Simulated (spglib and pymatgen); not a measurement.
A powder of HoGa₂ is hexagonal.

Simulated powder pattern, Mo Kα, λ = 0.71073 Å (kinematic, ideal powder, no thermal factors, no anomalous dispersion; the 18 strongest lines at most, above 1 %, up to 2θ = 45°):

| 2θ (°) | I/Imax (%) |
|---|---|
| 11.33 | 14 |
| 15.11 | 100 |
| 19.69 | 43 |
| 20.01 | 14 |
| 22.78 | 2.5 |
| 23.05 | 4.9 |
| 24.92 | 26 |
| 28.22 | 30 |
| 30.28 | 2.3 |
| 31.96 | 24 |
| 32.36 | 12 |
| 34.46 | 7.9 |
| 36.56 | 2.6 |
| 38.16 | 6.7 |
| 40.00 | 4.7 |
| 40.16 | 9.3 |
| 42.99 | 8.8 |
| 43.30 | 8.6 |

### Question
Index the lines and give the lattice centring and cell parameters.

### Answer
Centring P, a = b = 4.156 Å, c = 4.092 Å, α = β = 90.00°, γ = 120.00°. Lines: 11.33° (1 0 -1 0), 15.11° (1 0 -1 1), 19.69° (1 1 -2 0), 20.01° (0002), 22.78° (2 0 -2 0), 23.05° (1 0 -1 2), 24.92° (2 0 -2 1), 28.22° (1 1 -2 2), 30.28° (2 1 -3 0), 31.96° (2 1 -3 1), 32.36° (1 0 -1 3), 34.46° (3 0 -3 0), 36.56° (2 1 -3 2), 38.16° (2 0 -2 3), 40.00° (2 2 -4 0), 40.16° (3 0 -3 2), 42.99° (3 1 -4 1), 43.30° (2 1 -3 3). The structure behind the pattern has space group P6/mmm (No. 191); the lines alone need not fix it.

Coordinates from mp-1256 of the Materials Project (computed, not measured). By spglib and pymatgen, symprec 0.01 Å.
